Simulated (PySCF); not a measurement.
Gas-phase reaction: SiHF + 3 HF ⇌ SiF4 + 2 H2

Energies from PySCF, thermal terms from the rigid-rotor harmonic-oscillator model, ideal gas at 1 bar. † marks an energy on the PBE0/def2-TZVP geometry and frequencies; other levels use their own. CCSD(T) freezes the core. All species are closed-shell singlets. B3LYP is the form with VWN-RPA correlation. SiHF: computed as isolated molecules; such fragments, hydroxides, amides, oligomers or adducts are transient or little studied in the gas. CCSD(T) isn't extrapolated to the basis-set limit; its ΔH°(298 K) is -582.4 kJ in def2-SVP and -626.4 kJ in def2-TZVPP. The harmonic model lacks anharmonicity and excited electronic states, which grow with temperature; levels with a mode under 35 cm⁻¹ are left out.

ΔH° and ΔS° at 298 K: B3LYP/def2-TZVP† -633 kJ, -215 J/K; BLYP/def2-TZVP† -613 kJ, -215 J/K; CCSD(T)/def2-TZVPP† -626 kJ, -215 J/K; HF/def2-TZVP† -661 kJ, -215 J/K; M06-2X/def2-TZVP† -672 kJ, -215 J/K; PBE/def2-SVP -615 kJ, -212 J/K.

With the heat capacities included, give log10 K (1 bar) at 500, 800, 1600, 1800, 2000 K from B3LYP/def2-TZVP†, BLYP/def2-TZVP†, CCSD(T)/def2-TZVPP†, HF/def2-TZVP†, M06-2X/def2-TZVP†, PBE/def2-SVP.


```
T (K)  B3LYP/def2-TZVP†  BLYP/def2-TZVP†  CCSD(T)/def2-TZVPP†  HF/def2-TZVP†  M06-2X/def2-TZVP†  PBE/def2-SVP
-----  ----------------  ---------------  -------------------  -------------  -----------------  ------------
500                54.9             52.8                 54.2           57.9               59.0          53.2
800                30.3             29.0                 29.9           32.2               32.8          29.3
1600               10.1              9.5                  9.9           11.0               11.4           9.7
1800                7.9              7.3                  7.7            8.7                9.0           7.6
2000                6.1              5.6                  6.0            6.9                7.2           5.9
```
